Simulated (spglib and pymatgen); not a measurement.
```yaml
crystal:
  lattice:
    - [7.36206, 0.00000, 0.00000]
    - [0.00000, 4.77254, 0.00000]
    - [0.00000, 0.00000, 8.33334]
  atoms:
    - { symbol: Ca, position: [0.98026, 0.25000, 0.30753] }
    - { symbol: Ca, position: [0.01974, 0.75000, 0.69247] }
    - { symbol: Ca, position: [0.51974, 0.75000, 0.80753] }
    - { symbol: Ca, position: [0.48026, 0.25000, 0.19247] }
    - { symbol: Pt, position: [0.22678, 0.25000, 0.90136] }
    - { symbol: Pt, position: [0.77322, 0.75000, 0.09864] }
    - { symbol: Pt, position: [0.27322, 0.75000, 0.40136] }
    - { symbol: Pt, position: [0.72678, 0.25000, 0.59864] }
    - { symbol: Pb, position: [0.32881, 0.25000, 0.57662] }
    - { symbol: Pb, position: [0.67119, 0.75000, 0.42338] }
    - { symbol: Pb, position: [0.17119, 0.75000, 0.07662] }
    - { symbol: Pb, position: [0.82881, 0.25000, 0.92338] }
```

### Question
Convert this structure to an XYZ file.

### Answer

```xyz
12
Lattice="7.3621 0.0000 0.0000 0.0000 4.7725 0.0000 0.0000 0.0000 8.3333" Properties=species:S:1:pos:R:3 pbc="T T T"
Ca     7.2167     1.1931     2.5628
Ca     0.1453     3.5794     5.7706
Ca     3.8264     3.5794     6.7294
Ca     3.5357     1.1931     1.6039
Pt     1.6696     1.1931     7.5113
Pt     5.6925     3.5794     0.8220
Pt     2.0115     3.5794     3.3447
Pt     5.3506     1.1931     4.9887
Pb     2.4207     1.1931     4.8052
Pb     4.9413     3.5794     3.5282
Pb     1.2603     3.5794     0.6385
Pb     6.1017     1.1931     7.6948
```

The structure is the DFT-relaxed one (GGA, GGA+U or r2SCAN) of Materials Project entry mp-1103307. Worked out with spglib and pymatgen to 0.01 Å.
